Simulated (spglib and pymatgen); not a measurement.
Space group P4/mmm (No. 123); a = b = 3.532 Å, c = 7.061 Å, α = β = γ = 90.00°

```
atom  site  symmetry       x       y       z
----  ----  --------  ------  ------  ------
Al      1a     4/mmm  0.0000  0.0000  0.0000
Ga      1b     4/mmm  0.0000  0.0000  0.5000
Ni      1c     4/mmm  0.5000  0.5000  0.0000
Ni      1d     4/mmm  0.5000  0.5000  0.5000
Ni      4i      2mm.  0.0000  0.5000  0.2493
```

The cell is strained by -2 % along [110]; perpendicular directions and fractional coordinates are kept.

Question: Which space group has the crystal after this change?

Answer: Orthorhombic, point group mmm (order 8, from 16), Pearson symbol oS16. Sites in one of the equivalent settings:

Space group Cmmm (No. 65); a = 4.8948 Å, b = 4.9947 Å, c = 7.0608 Å, α = β = γ = 90.00°

| atom | site | symmetry | x | y | z |
|---|---|---|---|---|---|
| Al | 2a | mmm | 0.0000 | 0.0000 | 0.0000 |
| Ga | 2d | mmm | 0.5000 | 0.5000 | 0.5000 |
| Ni | 2b | mmm | 0.0000 | 0.5000 | 0.0000 |
| Ni | 2c | mmm | 0.0000 | 0.5000 | 0.5000 |
| Ni | 8m | ..2 | 0.2500 | 0.2500 | 0.2493 |

The structure is the DFT-relaxed one (GGA, GGA+U or r2SCAN) of Materials Project entry mp-1228918. Worked out with spglib and pymatgen to 0.01 Å.
